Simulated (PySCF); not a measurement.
Gas-phase reaction: C2H6 + C2H4 = C4H10 (isobutane)

Energies from PySCF, thermal terms from the rigid-rotor harmonic-oscillator model, ideal gas at 1 bar. Table values come from the NASA 1993 polynomials. † marks an energy on the PBE0/def2-TZVP geometry and frequencies. MP2 and CCSD(T) freeze the core. All species are closed-shell singlets. MP2 isn't extrapolated to the basis-set limit. CCSD(T) isn't extrapolated to the basis-set limit.

MP2/def2-TZVPP† gives ΔH°(298 K) = -114.7 kJ.

Question: What does CCSD(T)/def2-SVP† give, and where does the table lie?

Answer: CCSD(T)/def2-SVP†: -109.9 kJ. Table: -103.6 kJ.
